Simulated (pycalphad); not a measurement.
Computed with pycalphad from the COST 507 light-alloy database (1999), at 1 atm. These are 1990s assessments: newer ones move some temperatures and phases. Amounts are mole fractions of atoms.

**Question.** Give the equilibrium state of Zr-3.472Sn (wt.%) at 702 °C.

**Answer.** 
```
T = 975.00 K, P = 101325 Pa, N = 1 mol of atoms
G = -58657 J/mol, H = 14289 J/mol, S = 74.82 J/(mol K)  (SER reference)
chemical potentials (J/mol): Zr -51700, Sn -310343
phase             fraction      x(Zr)      x(Sn)
HCP_A3              0.9316     0.9858     0.0142
SNZR4               0.0684     0.8000     0.2000
```

**Question.** Give the equilibrium state of Zr-3.472Sn (wt.%) at 952 °C.

**Answer.** 
```
T = 1225.00 K, P = 101325 Pa, N = 1 mol of atoms
G = -78618 J/mol, H = 27943 J/mol, S = 86.99 J/(mol K)  (SER reference)
chemical potentials (J/mol): Zr -71594, Sn -332698
phase             fraction      x(Zr)      x(Sn)
BCC_A2              0.9066     0.9754     0.0246
HCP_A3              0.0934     0.9512     0.0488
```

Database names, with the compositions (at.%) that they take in these runs: SNZR4: Zr 80 Sn 20. BCC_A2 is bcc; HCP_A3 is hcp.
